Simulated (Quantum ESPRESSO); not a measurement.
Troubleshooting Quantum ESPRESSO: a failed run on CdS (P6_3mc, 8 atoms in the cell). The aim is a self-consistent single point with DFT, LDA (PZ), plane waves, GBRV 1.5 ultrasoft (LDA) pseudopotentials.

The input file:

```fortran
&CONTROL
 calculation = 'scf'
 prefix = 'run'
 outdir = './work'
 pseudo_dir = './'
 tprnfor = .true.
 tstress = .true.
/
&SYSTEM
 ibrav = 0
 nat = 8
 ntyp = 2
 ecutwfc = 40
 ecutrho = 200
 occupations = 'smearing'
 smearing = 'fd'
 degauss = 0.0073499
 celldm(1) = 7.702941
/
&ELECTRONS
 conv_thr = 1.0e-11
 mixing_beta = 0.7
/
ATOMIC_SPECIES
Cd   112.4140  cd_lda_v1.uspp.F.UPF
S     32.0600  s_lda_v1.4.uspp.F.UPF
ATOMIC_POSITIONS {alat}
Cd    0.0000000000    0.0000000000    0.0000000000
Cd    0.0000000000    0.0000000000    1.6368719359
Cd    0.5000000000    0.2886751346    2.4558971777
Cd    0.0000000000    0.5773502692    0.8190252418
S     0.0000000000    0.0000000000    2.6588038229
S     0.0000000000    0.0000000000    1.0219318870
S     0.5000000000    0.2886751346    1.8440671855
S     0.0000000000    0.5773502692    0.2071952496
K_POINTS {automatic}
5 5 2  0 0 0
CELL_PARAMETERS {bohr}
   7.7029404368     0.0000000000     0.0000000000
  -3.8514702184     6.6709421021     0.0000000000
   0.0000000000     0.0000000000    25.2174540495
```

The program printed (abridged):

```
 %%%%%%%%%%%%%%%%%%%%%%%%%%%%%%%%%%%%%%%%%%%%%%%%%%%%%%%%%%%%%%%%%%%%%%%%%%%%%%
     Error in routine cell_base_init (1):
     lattice parameter specified twice
 %%%%%%%%%%%%%%%%%%%%%%%%%%%%%%%%%%%%%%%%%%%%%%%%%%%%%%%%%%%%%%%%%%%%%%%%%%%%%%

     stopping ...
```

Task: From the messages shown, name the fault and mend the input.

Result: The fault is the cell or its scale given twice. Two definitions of the lattice conflict. To fix it, keep one definition. The program stopped before any SCF iteration.

An input that runs soundly differs in these lines (not the only fix; some lines may just follow from the change or write a value another way):
```diff
- celldm(1) = 7.702941
```

With that input, the run converged in 13 iterations: free energy E − TS -7548.2945 eV; top of the valence band (on the code's own zero) 5.79 eV; gap on the k-point mesh 0.93 eV; pressure -0.25 GPa; largest force (vector length) 0.093 eV/Å (DFT, LDA (PZ), plane waves, GBRV 1.5 ultrasoft (LDA) pseudopotentials).

On the sound input: the starting cell was generated: these elements placed on a structure prototype, without a prior relaxation; it need not be a known phase or ordering of this composition. Its lattice was rescaled by a random factor within 2.5 % of one.
